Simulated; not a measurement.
Job for Sn(H)3(NMe2) (C2H9NSn), SMILES C[N](C)[SnH3], PBE/def2-SVPD. Geometry optimised at B3LYP-D3(BJ)/def2-SVP. The structure was generated by enumeration; whether it is a known compound was not checked. The def2 effective core potentials stand for the cores of Sn; spin–orbit coupling is left out.

Input for the program:
```yaml
crystal:
  periodic: [false, false, false]
  atoms:
    - {symbol: Sn, position_ang: [0.81970858, 0.00642500, -0.00000000]}
    - {symbol: N, position_ang: [-1.22336701, -0.26535554, 0.00000000]}
    - {symbol: C, position_ang: [-1.95459019, 0.05139994, 1.20788584]}
    - {symbol: C, position_ang: [-1.95459019, 0.05139994, -1.20788584]}
    - {symbol: H, position_ang: [1.27859240, 1.67699104, -0.00000001]}
    - {symbol: H, position_ang: [1.38526763, -0.75799826, 1.42988269]}
    - {symbol: H, position_ang: [1.38526764, -0.75799826, -1.42988268]}
    - {symbol: H, position_ang: [-2.91819280, -0.49534889, 1.22760921]}
    - {symbol: H, position_ang: [-2.19997718, 1.13205988, 1.32172019]}
    - {symbol: H, position_ang: [-1.38978262, -0.25748838, 2.10276109]}
    - {symbol: H, position_ang: [-2.19997718, 1.13205987, -1.32172020]}
    - {symbol: H, position_ang: [-2.91819279, -0.49534889, -1.22760921]}
    - {symbol: H, position_ang: [-1.38978262, -0.25748840, -2.10276109]}
basis:
  gaussian:
    orbitals: def2-SVPD
hamiltonian:
  xc: {name: PBE}
```

Output:

```
WARN dft: RAYON_NUM_THREADS=1 ignored (pool sized by the plan → 1); use --threads N
Functional definition: PBE
integrals: 0.10 GiB planned
1442 factors; their error is unknown
mean field: 0.67 GiB planned
mean field evaluation 1: about -9522.0394 eV, gradient 6.7e1 eV
mean field evaluation 2: about -9431.9093 eV, gradient 1.7e2 eV
mean field evaluation 4: about -9533.0489 eV, gradient 1.2e1 eV
mean field evaluation 8: about -9533.3570 eV, gradient 1.7e-1 eV
mean field evaluation 16: about -9533.2996 eV, gradient 2.4e-4 eV
mean field -9533.29960971 eV, -350.3422987544 hartree, gradient 6.0e-6 eV, S^2 0.000000; 0 other end points of the search recorded, 0 dependent functions left out
reference -9533.29966337 eV, -350.3423007262 hartree; 25, 25 occupied and 139, 139 virtual orbitals, 1442 factors
Total energy: -9533.29966337 eV, -350.3423007262 hartree
```

Self-consistency was reached.

Cost: around 7 core-seconds (rough).
